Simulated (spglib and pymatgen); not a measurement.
```cif
data_C4Cl10Pr8
_chemical_formula_sum 'Pr8 C4 Cl10'
_space_group_name_H-M_alt 'Immm'
_space_group_IT_number 71
_space_group_name_Hall '-I 2 2'
_cell_length_a 3.89597
_cell_length_b 7.88407
_cell_length_c 17.36633
_cell_angle_alpha 90.000
_cell_angle_beta 90.000
_cell_angle_gamma 90.000
loop_
_space_group_symop_operation_xyz
  'x, y, z'
  '-x, -y, -z'
  '-x, -y, z'
  'x, y, -z'
  'x, -y, -z'
  '-x, y, z'
  '-x, y, -z'
  'x, -y, z'
  'x+1/2, y+1/2, z+1/2'
  '-x+1/2, -y+1/2, -z+1/2'
  '-x+1/2, -y+1/2, z+1/2'
  'x+1/2, y+1/2, -z+1/2'
  'x+1/2, -y+1/2, -z+1/2'
  '-x+1/2, y+1/2, z+1/2'
  '-x+1/2, y+1/2, -z+1/2'
  'x+1/2, -y+1/2, z+1/2'
loop_
_atom_site_label
_atom_site_type_symbol
_atom_site_symmetry_multiplicity
_atom_site_Wyckoff_symbol
_atom_site_fract_x
_atom_site_fract_y
_atom_site_fract_z
_atom_site_occupancy
Pr1 Pr 4 j 0.00000 0.50000 0.17202 1
Pr2 Pr 4 h 0.00000 0.21309 0.50000 1
C1 C 4 j 0.00000 0.50000 0.04070 1
Cl1 Cl 8 l 0.00000 0.27409 0.33230 1
Cl2 Cl 2 a 0.00000 0.00000 0.00000 1
```

Task: How many optical modes are there at Γ, of which symmetry, and which show in IR and Raman spectra?

Result: Point group mmm, 11 atoms in the primitive cell, 33 modes. Γ = 5Ag + 2B1g + 3B2g + 5B3g + Au + 6B1u + 6B2u + 5B3u. Acoustic: B1u + B2u + B3u. IR active: 5B1u + 5B2u + 4B3u. Raman active: 5Ag + 2B1g + 3B2g + 5B3g. Silent: Au. (Labels as in phonopy's character tables, standard setting.)

Task: State what symmetry allows for the dielectric, piezoelectric and elastic tensors.

Result: 
| Quantity | Value |
|---|---|
| Point group | mmm |
| Centre of inversion | yes |
| Chiral (Sohncke) group | no |
| Spontaneous polarisation | forbidden |
| Dielectric tensor | 3 independent; non-zero ε11, ε22, ε33 |
| Piezoelectric tensor | all zero |
| Elastic tensor | 9 independent; non-zero C11, C12, C13, C22, C23, C33, C44, C55, C66 |

(Cartesian frame: a along x, b in the xy plane; Voigt indices.)

The structure is the DFT-relaxed one (GGA, GGA+U or r2SCAN) of Materials Project entry mp-570498. Analysis: spglib and pymatgen, 0.01 Å.
